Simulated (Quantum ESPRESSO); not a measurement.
# YbIr: energy over the lowest against total spin moment, fitted and tested on a withheld row

System: YbIr, 1 Yb and 1 Ir in the cell, space group Pm-3m. Cell as run: a = 3.346, b = 3.346, c = 3.346 Å, angles 90.0, 90.0, 90.0°, 2 atoms. From the study “YbIr: energy against a fixed spin moment”.

Method: PBE; plane waves with SSSP 1.3 efficiency PBE potentials (Quantum ESPRESSO 7.5). Settings shared by all rows: cutoff 680.28 eV, 8×8×8 k-mesh, fermi-dirac occupations, smearing width 0.1 eV. Known weakness: open f shell state may not be lowest. The cell holds one seeded atom, so opposed orders, which may lie lower, cannot form in it. Open 4f shells have many stationary orbital fillings, so the state need not be the lowest, and spin-only moments miss the orbital part. Without a U the 4f states are treated as itinerant, which they seldom are.

Results; the value marked ? is withheld:

```tsv
total spin moment (μB a cell)	energy over the lowest (meV a cell)
0	4.61
0.1	4.09
0.2	?
0.301	0.95
0.401	0.00
0.40176	0.00
0.501	1.60
0.601	7.65
0.701	19.37
0.801	37.25
0.902	61.32
1.002	90.42
```

Fit the rows given and predict the energy over the lowest at total spin moment = 0.2 μB a cell.

**Law.** Time reversal makes the energy at fixed moment even in the moment, so it is expanded as a Landau series in M². In symbols, E = c0 + c2 M² + c4 M⁴ + c6 M⁶, with energy over the lowest in meV a cell.

**Fit.** Least squares on 11 rows gives c0 = 4.7286, c2 = -64.995, c4 = 233.454 and c6 = -83.4084.

```tsv
total spin moment (μB a cell)	computed	fit	computed − fit
0	4.61	4.729	-0.119
0.1	4.09	4.102	-0.012
0.301	0.95	0.694	0.256
0.401	0.00	-0.033	0.033
0.40176	0.00	-0.031	0.031
0.501	1.60	1.804	-0.204
0.601	7.65	7.780	-0.130
0.701	19.37	19.266	0.104
0.801	37.25	37.100	0.150
0.902	61.32	61.463	-0.143
1.002	90.42	90.386	0.034
```

The fit has a minimum at M = 0.389 μB a cell. Its quadratic term is negative, which makes M = 0 a maximum of the fitted curve.

**Prediction.** At total spin moment = 0.2 μB a cell the law predicts 2.497 meV a cell. The computed value is 2.69 meV a cell, 0.193 above the prediction. The row lies between fitted rows, so this is an interpolation. The miss is 1.5 times the rms residual of the fit, 0.133.

Wall times in the study that this comes from, which may hold more runs than are used here (Quantum ESPRESSO's pw.x, SCF, PBE, spin-polarised, YbIr, 2 atoms, k-mesh 8×8×8, cutoff 680.3 eV): 12 runs, 71 s to 2 min each, on 2 MPI ranks of Arm Neoverse V1, shared host.

[Logs and program files are shortened in this print: banners, set-up blocks, solver, clock and traceback lines can be left out without a mark of their own.]

[Logs are printed without paths, hosts, clocks, repeated set-up lines and the standing remarks that a program may print on its own settings, such as how far it seeks lower states.]

[Hosts, paths, dates, database ids (printed as entryN), source tags and the programs' standing remarks are cut or masked in the printed files.]

[Where a cell is said to come from a database of computed structures, the database is the Materials Project.]
